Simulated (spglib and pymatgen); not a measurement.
```cif
data_Cs32Ge32
_chemical_formula_sum 'Cs32 Ge32'
_space_group_name_H-M_alt 'I41/acd :1'
_space_group_IT_number 142
_space_group_name_Hall 'I 4bw 2aw -1bw'
_cell_length_a 11.54636
_cell_length_b 11.54636
_cell_length_c 18.76897
_cell_angle_alpha 90.000
_cell_angle_beta 90.000
_cell_angle_gamma 90.000
loop_
_atom_site_label
_atom_site_type_symbol
_atom_site_symmetry_multiplicity
_atom_site_Wyckoff_symbol
_atom_site_fract_x
_atom_site_fract_y
_atom_site_fract_z
_atom_site_occupancy
Cs1 Cs 16 e 0.25000 0.14176 0.12500 1
Cs2 Cs 16 f 0.11994 0.11994 0.75000 1
Ge1 Ge 32 g 0.05782 0.40480 0.20173 1
```

Task: Describe the stacking of atomic layers parallel to (001) and the surface mesh of an ideal cut.

Result: Surface mesh 11.546 Å × 11.546 Å, angle 90.0°, area 133.32 Å². The stacking repeats (up to a lateral shift) every 9.384 Å. Layers (atoms within 0.1 Å grouped), per mesh:

```csv
layer,height (Å),atoms,gap to next (Å)
1,0.00,Cs4,1.44
2,1.44,Ge4,0.91
3,2.35,Cs4,0.91
4,3.25,Ge4,1.44
5,4.69,Cs4,1.44
6,6.13,Ge4,0.91
7,7.04,Cs4,0.91
8,7.94,Ge4,1.44
```

Structure: Materials Project mp-866501, relaxed with DFT. Worked out with spglib and pymatgen to 0.01 Å.
